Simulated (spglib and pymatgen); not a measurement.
```yaml
crystal:
  lattice:
    - [4.24538, 0.00000, 0.00000]
    - [0.00000, 4.24538, 0.00000]
    - [0.00000, 0.00000, 7.90682]
  atoms:
    - { symbol: Ce, position: [0.00000, 0.00000, 0.50000] }
    - { symbol: Al, position: [0.00000, 0.50000, 0.82927] }
    - { symbol: Al, position: [0.00000, 0.50000, 0.17073] }
    - { symbol: Al, position: [0.50000, 0.00000, 0.82927] }
    - { symbol: Al, position: [0.50000, 0.00000, 0.17073] }
    - { symbol: Si, position: [0.50000, 0.50000, 0.64407] }
    - { symbol: Si, position: [0.50000, 0.50000, 0.35593] }
    - { symbol: Rh, position: [0.00000, 0.00000, 0.00000] }
```

Problem. Give the reciprocal lattice vectors (with 2π) and the volume of the Brillouin zone.

Solution. rows in 1/Å:
```
1.4800  0.0000  0.0000
0.0000  1.4800  0.0000
0.0000  0.0000  0.7947
```

Zone volume 1.741 Å⁻³.

Problem. How many irreducible k-points remain of a Γ-centred 10×10×6 mesh, with time reversal?

Solution. 84 of 600.

Structure: Materials Project mp-1078224, relaxed with DFT. Worked out with spglib and pymatgen to 0.01 Å.
